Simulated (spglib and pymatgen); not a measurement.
Film: SnAu, P6₃/mmc (No. 194), a = b = 4.3610 Å, c = 5.5940 Å, α = β = 90.00°, γ = 120.00°.

Substrate: Si, Fd-3m, origin choice 1 (No. 227), a = b = c = 5.4437 Å, α = β = γ = 90.00°; face (110).

Task: How well do low-index faces of SnAu match Si (110)? Give a small common cell within about 3 % in length and 1 % in angle.

Result: This is not unique; one that fits is lattice matching after Zur and McGill, cells up to 250 Å², about 3 % in length and 1 % in angle, strain as put on the film; geometry alone, chemistry at the interface ignored.

```csv
film face,film meshes,substrate meshes,area (Å²),side 1 (Å),side 2 (Å),angle (°),strain 1 (%),strain 2 (%)
(001),5,4,83.8,7.70,11.55,70.5,+1.9,+0.1
(100),6,7,146.7,5.44,26.94,90.0,-2.7,+3.0
(110),1,2,41.9,5.44,7.70,90.0,-2.7,+1.9
(101),none,–,–,–,–,–,–,–
```

Si: Structure: Materials Project mp-149, relaxed with DFT.

Structure: Materials Project mp-1775, relaxed with DFT. Analysis: spglib and pymatgen, 0.01 Å.
